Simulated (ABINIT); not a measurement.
One base run on Na2S (Fm-3m, 3 atoms in the cell) and variants with one or two settings moved

```xyz
3
Lattice="0.0000 3.2498 3.2498 3.2498 0.0000 3.2498 3.2498 3.2498 0.0000" Properties=species:S:1:pos:R:3 pbc="T T T"
Na     1.6249     1.6249     1.6249
Na     4.8747     4.8747     4.8747
S      0.0000     0.0000     0.0000
```

Base run A: PBE, PAW (JTH v2.0 PBE PAW) run with ABINIT 10.0.3, self-consistent single point.

Its settings: pseudos = [Na.GGA_PBE-JTH.xml, S.GGA_PBE-JTH.xml]; ecut = 816 eV; pawecutdg = 1633 eV; pawxcdev = 0; occopt = 3; tsmear = 0.05 eV; ngkpt = 8 8 8; nshiftk = 1; shiftk = 0 0 0; potentials = JTH v2.0 PBE PAW; nband = 17; kptopt = 1; nstep = 60; toldfe = 1e-09 Ha.

The starting cell comes from a database of computed structures (which also holds hypothetical and non-ambient phases and stackings), without a prior relaxation at this level. Its lattice was rescaled by a random factor within 2.5 % of one.

A dash stands where there is no value to compare (another energy zero or no entropy term, no result, no spin, no clean gap, or a mesh too coarse for one). 

Run A gave: pressure (GPa) 0.74; gap on the mesh (eV) 2.529.

Runs:
- B: vdw_xc: default → 5; vdw_tol: default → 1e-10 Ha [PBE-D2]
- C: vdw_xc: default → 7; vdw_tol: default → 1e-10 Ha [PBE-D3(BJ)]

**Question.** What does run C change against A?

**Answer.** The pressure goes from 0.74 to -1.03 GPa and the gap on the mesh stays at 2.529 eV.

**Question.** What does run B change against A?

**Answer.** The pressure goes from 0.74 to -0.03 GPa and the gap on the mesh stays at 2.529 eV.

```tsv
run	pressure (GPa)	gap on the mesh (eV)	dispersion energy (eV/atom)
A	0.74	2.529	–
B	-0.03	2.529	-0.250
C	-1.03	2.529	-0.240
```
